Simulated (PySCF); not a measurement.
Gas-phase reaction: 3 SO₂ + 3 H₂S ⇌ S₆ + 6 OH

Computed with PySCF and rigid-rotor harmonic-oscillator thermochemistry at 1 bar. † marks an energy on the PBE0/def2-TZVP geometry and frequencies; other levels use their own. CCSD(T) freezes the core. Open shells (unrestricted): OH (multiplicity 2); the rest are closed-shell singlets. Spin-orbit splitting is ignored; it lowers the true energy and changes the entropy of OH. CCSD(T) isn't extrapolated to the basis-set limit. Warning, large T1 diagnostic: SO₂ (CCSD(T)/def2-SVP†).

CCSD(T)/def2-SVP† gives ΔH°(298 K) = 1030 kJ.

What do PBE/def2-SVP, PBE0/def2-QZVP†, r2SCAN/def2-TZVP† give?

PBE/def2-SVP: 1223 kJ; PBE0/def2-QZVP†: 1180 kJ; r2SCAN/def2-TZVP†: 1217 kJ. For scale, ΔH°(298 K) is 1030 kJ at this level, 1247 kJ at ωB97M-V/def2-TZVP†, and runs from 435 to 1898 kJ over the 19 levels computed.
